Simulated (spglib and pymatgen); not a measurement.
## LuAl4Ni in Cmcm

Space group Cmcm (No. 63); a = 4.006 Å, b = 15.081 Å, c = 6.567 Å, α = 90.00°, β = 90.00°, γ = 90.00°

| atom | site | symmetry | x | y | z |
|---|---|---|---|---|---|
| Lu | 4c | m2m | 0.0000 | 0.1208 | 0.2500 |
| Al | 4b | 2/m.. | 0.0000 | 0.5000 | 0.0000 |
| Al | 4c | m2m | 0.0000 | 0.0747 | 0.7500 |
| Al | 8f | m.. | 0.0000 | 0.3124 | 0.0529 |
| Ni | 4c | m2m | 0.0000 | 0.2274 | 0.7500 |

Decompose the zone-centre vibrations into irreducible representations and say which are IR or Raman active.

Point group mmm, 12 atoms in the primitive cell, 36 modes. Γ = 5Ag + 4B1g + B2g + 5B3g + 2Au + 7B1u + 7B2u + 5B3u. Acoustic: B1u + B2u + B3u. IR active: 6B1u + 6B2u + 4B3u. Raman active: 5Ag + 4B1g + B2g + 5B3g. Silent: 2Au. (Labels as in phonopy's character tables, standard setting.)

The structure is the DFT-relaxed one (GGA, GGA+U or r2SCAN) of Materials Project entry mp-16509. (spglib and pymatgen; tolerance 0.01 Å.)
